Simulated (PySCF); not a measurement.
Gas-phase reaction: 2 BaBr → 2 Ba + Br₂

Computed with PySCF (xtb for GFN2) and rigid-rotor harmonic-oscillator thermochemistry at 1 bar. 'Table' is the NASA 1993 thermochemical table (part measured, part estimated). † marks an energy on the PBE0/def2-TZVP geometry and frequencies; other levels use their own. MP2 and CCSD(T) freeze the core. Open shells (unrestricted): BaBr (multiplicity 2); the rest are closed-shell singlets. GFN2 has no spin-polarisation term. Ba: scalar-relativistic def2 core potential, no spin-orbit coupling. Br: all electrons, no relativistic terms. MP2 isn't extrapolated to the basis-set limit; its ΔH°(298 K) is 572.0 kJ in def2-SVP and 597.8 kJ in def2-TZVPP. CCSD(T) isn't extrapolated to the basis-set limit; its ΔH°(298 K) is 537.3 kJ in def2-SVP and 572.3 kJ in def2-TZVPP. The harmonic model lacks anharmonicity and excited electronic states, which grow with temperature; levels with a mode under 35 cm⁻¹ are left out. The table's entry may be an old estimate for BaBr (not checked at source).

```csv
level,"ΔH°(298 K), kJ",minus table,"ΔG°(1600 K), kJ"
table,610.2,-,533.0
BLYP/def2-TZVP†,550.0,-60.2,472.5
CCSD(T)/def2-SVP†,537.3,-72.9,459.7
CCSD(T)/def2-TZVPP†,572.3,-37.9,494.7
GFN2-xTB,537.4,-72.8,463.6
HF/def2-TZVP†,624.6,14.4,547.0
MP2/def2-SVP†,572.0,-38.2,494.4
MP2/def2-TZVPP†,597.8,-12.4,520.1
PBE0/def2-QZVP†,604.1,-6.1,526.5
PBE0/def2-SVP†,596.0,-14.2,518.4
LDA/def2-TZVP†,583.7,-26.5,506.1
ωB97M-V/def2-TZVP†,557.7,-52.5,480.1
```
